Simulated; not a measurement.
All values below come from an electronic-structure code with PBE0-D3(BJ)/def2-TZVP. No frequencies were computed at this level.

Input for the program:
```yaml
crystal:
  periodic: [false, false, false]
  atoms:
    - { symbol: C, position_ang: [-2.091274, -0.126763, -0.462613] }
    - { symbol: Si, position_ang: [-0.737036, 0.836631, 0.268856] }
    - { symbol: N, position_ang: [0.86328, 0.604699, 0.436231] }
    - { symbol: C, position_ang: [1.786602, -0.454972, 0.240257] }
    - { symbol: H, position_ang: [-2.933899, 0.345361, -0.944751] }
    - { symbol: H, position_ang: [-1.981689, -1.173217, -0.703767] }
    - { symbol: H, position_ang: [-1.092377, 2.152885, 0.761955] }
    - { symbol: H, position_ang: [2.69084, -0.221508, 0.810133] }
    - { symbol: H, position_ang: [1.417503, -1.434981, 0.559767] }
    - { symbol: H, position_ang: [2.078049, -0.528135, -0.813738] }
basis:
  gaussian: { orbitals: def2-tzvp }
hamiltonian:
  xc: pbe0
  dispersion: d3bj
relax:
  max_steps: 150
magnetization:
  spin_polarized: true
  initial_magnetization: 1
```

Output:

```
Functional definition: PBE0
1047 factors; their error is unknown
mean field evaluation 1: about -11518.7080 eV, gradient 5.1e1 eV
mean field evaluation 2: about -11465.5589 eV, gradient 1.0e2 eV
mean field evaluation 4: about -11530.3912 eV, gradient 6.8e0 eV
mean field evaluation 8: about -11530.6600 eV, gradient 2.8e-1 eV
mean field evaluation 16: about -11530.6878 eV, gradient 1.4e-3 eV
mean field evaluation 32: about -11530.5197 eV, gradient 2.4e0 eV
mean field -11530.68777022 eV, -423.7449597746 hartree, gradient 5.8e-5 eV, S^2 0.803780; 2 other end points of the search recorded, 0 dependent functions left out
reference -11530.68780325 eV, -423.7449609887 hartree; 20, 19 occupied and 146, 147 virtual orbitals, 1047 factors
relax step   1: F+E_penalty+E_count = -11530.85705999 eV  Δ(F+E_penalty+E_count) = +0.000e0 eV  max|allowed force component| = 9.422e-1 eV/Å  Δτ_max = 0.0000 Å  (57 SCF iters, accepted)
these checks for a lower state are left out or cut short: starts, cluster_reference, orbital_swaps, neighbouring_geometries, increment
1047 factors; their error is unknown
mean field -11530.76977479 eV, -423.7479733872 hartree, gradient 1.9e-5 eV, S^2 0.805675; 0 other end points of the search recorded, 0 dependent functions left out
reference -11530.76980804 eV, -423.7479746088 hartree; 20, 19 occupied and 146, 147 virtual orbitals, 1047 factors
relax step   2: F+E_penalty+E_count = -11530.93965419 eV  Δ(F+E_penalty+E_count) = -8.259e-2 eV  max|allowed force component| = 9.993e-1 eV/Å  Δτ_max = 0.1938 Å  (48 SCF iters, accepted)
these checks for a lower state are left out or cut short: starts, cluster_reference, orbital_swaps, neighbouring_geometries, increment
1047 factors; their error is unknown
mean field -11530.81698734 eV, -423.7497084163 hartree, gradient 5.9e-5 eV, S^2 0.805460; 0 other end points of the search recorded, 0 dependent functions left out
reference -11530.81701996 eV, -423.7497096150 hartree; 20, 19 occupied and 146, 147 virtual orbitals, 1047 factors
relax step   3: F+E_penalty+E_count = -11530.98792418 eV  Δ(F+E_penalty+E_count) = -4.827e-2 eV  max|allowed force component| = 4.983e-1 eV/Å  Δτ_max = 0.1192 Å  (41 SCF iters, accepted)
these checks for a lower state are left out or cut short: starts, cluster_reference, orbital_swaps, neighbouring_geometries, increment
1047 factors; their error is unknown
mean field -11530.82912386 eV, -423.7501544253 hartree, gradient 4.6e-5 eV, S^2 0.805034; 0 other end points of the search recorded, 0 dependent functions left out
reference -11530.82915631 eV, -423.7501556176 hartree; 20, 19 occupied and 146, 147 virtual orbitals, 1047 factors
relax step   4: F+E_penalty+E_count = -11531.00097209 eV  Δ(F+E_penalty+E_count) = -1.305e-2 eV  max|allowed force component| = 2.191e-1 eV/Å  Δτ_max = 0.0854 Å  (43 SCF iters, accepted)
these checks for a lower state are left out or cut short: starts, cluster_reference, orbital_swaps, neighbouring_geometries, increment
1047 factors; their error is unknown
mean field evaluation 64: about -11530.8448 eV, gradient 4.0e-5 eV
mean field -11530.84479296 eV, -423.7507302538 hartree, gradient 4.0e-5 eV, S^2 0.804834; 0 other end points of the search recorded, 0 dependent functions left out
reference -11530.84482511 eV, -423.7507314356 hartree; 20, 19 occupied and 146, 147 virtual orbitals, 1047 factors
relax step   5: F+E_penalty+E_count = -11531.01733215 eV  Δ(F+E_penalty+E_count) = -1.636e-2 eV  max|allowed force component| = 1.717e-1 eV/Å  Δτ_max = 0.2000 Å  (43 SCF iters, accepted)
these checks for a lower state are left out or cut short: starts, cluster_reference, orbital_swaps, neighbouring_geometries, increment
1047 factors; their error is unknown
mean field -11530.82749353 eV, -423.7500945116 hartree, gradient 6.8e-5 eV, S^2 0.804830; 0 other end points of the search recorded, 0 dependent functions left out
reference -11530.82752577 eV, -423.7500956965 hartree; 20, 19 occupied and 146, 147 virtual orbitals, 1047 factors
relax step   6: F+E_penalty+E_count = -11531.00044356 eV  Δ(F+E_penalty+E_count) = +1.689e-2 eV  max|allowed force component| = 6.185e-1 eV/Å  Δτ_max = 0.1901 Å  (41 SCF iters, rejected (line search))
these checks for a lower state are left out or cut short: starts, cluster_reference, orbital_swaps, neighbouring_geometries, increment
1047 factors; their error is unknown
mean field -11530.85212336 eV, -423.7509996413 hartree, gradient 4.3e-5 eV, S^2 0.805010; 0 other end points of the search recorded, 0 dependent functions left out
reference -11530.85215544 eV, -423.7510008200 hartree; 20, 19 occupied and 146, 147 virtual orbitals, 1047 factors
relax step   7: F+E_penalty+E_count = -11531.02517010 eV  Δ(F+E_penalty+E_count) = -7.838e-3 eV  max|allowed force component| = 7.944e-2 eV/Å  Δτ_max = 0.0950 Å  (43 SCF iters, accepted)
these checks for a lower state are left out or cut short: starts, cluster_reference, orbital_swaps, neighbouring_geometries, increment
1047 factors; their error is unknown
mean field -11530.85530220 eV, -423.7511164615 hartree, gradient 2.3e-5 eV, S^2 0.805666; 0 other end points of the search recorded, 0 dependent functions left out
reference -11530.85533427 eV, -423.7511176400 hartree; 20, 19 occupied and 146, 147 virtual orbitals, 1047 factors
relax step   8: F+E_penalty+E_count = -11531.02876991 eV  Δ(F+E_penalty+E_count) = -3.600e-3 eV  max|allowed force component| = 1.783e-1 eV/Å  Δτ_max = 0.0975 Å  (40 SCF iters, accepted)
these checks for a lower state are left out or cut short: starts, cluster_reference, orbital_swaps, neighbouring_geometries, increment
1047 factors; their error is unknown
mean field -11530.85692373 eV, -423.7511760516 hartree, gradient 2.7e-5 eV, S^2 0.805848; 0 other end points of the search recorded, 0 dependent functions left out
reference -11530.85695574 eV, -423.7511772279 hartree; 20, 19 occupied and 146, 147 virtual orbitals, 1047 factors
relax step   9: F+E_penalty+E_count = -11531.03057435 eV  Δ(F+E_penalty+E_count) = -1.804e-3 eV  max|allowed force component| = 1.246e-1 eV/Å  Δτ_max = 0.0541 Å  (42 SCF iters, accepted)
these checks for a lower state are left out or cut short: starts, cluster_reference, orbital_swaps, neighbouring_geometries, increment
1047 factors; their error is unknown
mean field evaluation 96: about -11530.8307 eV, gradient 2.5e-2 eV
mean field -11530.85982942 eV, -423.7512828336 hartree, gradient 4.0e-5 eV, S^2 0.806846; 0 other end points of the search recorded, 0 dependent functions left out
reference -11530.85986129 eV, -423.7512840048 hartree; 20, 19 occupied and 146, 147 virtual orbitals, 1047 factors
relax step  10: F+E_penalty+E_count = -11531.03396632 eV  Δ(F+E_penalty+E_count) = -3.392e-3 eV  max|allowed force component| = 1.986e-2 eV/Å  Δτ_max = 0.0641 Å  (42 SCF iters, accepted)
these checks for a lower state are left out or cut short: starts, cluster_reference, orbital_swaps, neighbouring_geometries, increment
1047 factors; their error is unknown
mean field -11530.86016742 eV, -423.7512952548 hartree, gradient 2.3e-5 eV, S^2 0.807010; 0 other end points of the search recorded, 0 dependent functions left out
reference -11530.86019925 eV, -423.7512964248 hartree; 20, 19 occupied and 146, 147 virtual orbitals, 1047 factors
relax step  11: F+E_penalty+E_count = -11531.03443221 eV  Δ(F+E_penalty+E_count) = -4.659e-4 eV  max|allowed force component| = 7.614e-3 eV/Å  Δτ_max = 0.0319 Å  (43 SCF iters, accepted)
these checks for a lower state are left out or cut short: starts, cluster_reference, orbital_swaps, neighbouring_geometries, increment
1047 factors; their error is unknown
mean field -11530.86008920 eV, -423.7512923803 hartree, gradient 2.5e-5 eV, S^2 0.807283; 0 other end points of the search recorded, 0 dependent functions left out
reference -11530.86012103 eV, -423.7512935503 hartree; 20, 19 occupied and 146, 147 virtual orbitals, 1047 factors
relax step  12: F+E_penalty+E_count = -11531.03455093 eV  Δ(F+E_penalty+E_count) = -1.187e-4 eV  max|allowed force component| = 2.891e-2 eV/Å  Δτ_max = 0.0493 Å  (42 SCF iters, accepted)
these checks for a lower state are left out or cut short: starts, cluster_reference, orbital_swaps, neighbouring_geometries, increment
1047 factors; their error is unknown
mean field -11530.86014295 eV, -423.7512943557 hartree, gradient 2.1e-5 eV, S^2 0.807298; 0 other end points of the search recorded, 0 dependent functions left out
reference -11530.86017477 eV, -423.7512955249 hartree; 20, 19 occupied and 146, 147 virtual orbitals, 1047 factors
relax step  13: F+E_penalty+E_count = -11531.03459018 eV  Δ(F+E_penalty+E_count) = -3.925e-5 eV  max|allowed force component| = 1.383e-2 eV/Å  Δτ_max = 0.0077 Å  (44 SCF iters, accepted)
these checks for a lower state are left out or cut short: starts, cluster_reference, orbital_swaps, neighbouring_geometries, increment
1047 factors; their error is unknown
mean field evaluation 128: about -11530.8602 eV, gradient 8.4e-4 eV
mean field -11530.86024604 eV, -423.7512981443 hartree, gradient 1.3e-5 eV, S^2 0.807152; 0 other end points of the search recorded, 0 dependent functions left out
reference -11530.86027788 eV, -423.7512993141 hartree; 20, 19 occupied and 146, 147 virtual orbitals, 1047 factors
relax step  14: F+E_penalty+E_count = -11531.03464602 eV  Δ(F+E_penalty+E_count) = -5.585e-5 eV  max|allowed force component| = 1.263e-3 eV/Å  Δτ_max = 0.0035 Å  (36 SCF iters, accepted)
1047 factors; their error is unknown
mean field -11530.86024604 eV, -423.7512981443 hartree, gradient 1.5e-5 eV, S^2 0.807152; 3 other end points of the search recorded, 0 dependent functions left out
reference -11530.86027788 eV, -423.7512993141 hartree; 20, 19 occupied and 146, 147 virtual orbitals, 1047 factors
Total energy: -11531.03467786 eV, -423.7577083952 hartree
Atom 0 at    -1.922755    -0.178566    -0.342958 Å, force    -0.000922     0.000098    -0.000457 eV/Å
Atom 1 at    -0.681546     0.990641     0.148721 Å, force     0.000242    -0.001263    -0.000496 eV/Å
Atom 2 at     0.905636     0.723018     0.341768 Å, force     0.000196    -0.000178    -0.000124 eV/Å
Atom 3 at     1.683139    -0.457371     0.177263 Å, force    -0.000264     0.000893    -0.000037 eV/Å
Atom 4 at    -2.968904     0.091800    -0.447067 Å, force     0.000247    -0.000100     0.000090 eV/Å
Atom 5 at    -1.689511    -1.215356    -0.561318 Å, force    -0.000542    -0.000248     0.000138 eV/Å
Atom 6 at    -1.142072     2.365552     0.413097 Å, force     0.000303     0.000904     0.000428 eV/Å
Atom 7 at     2.204295    -0.687305     1.115574 Å, force     0.000248    -0.000385     0.000316 eV/Å
Atom 8 at     1.135155    -1.357771    -0.133792 Å, force     0.000271     0.000060     0.000222 eV/Å
Atom 9 at     2.476561    -0.274642    -0.558958 Å, force     0.000222     0.000221    -0.000078 eV/Å
Dipole moment:    -0.280729    -0.231383    -0.103047 e Å
```

Cost: roughly 2.3 core-minutes.
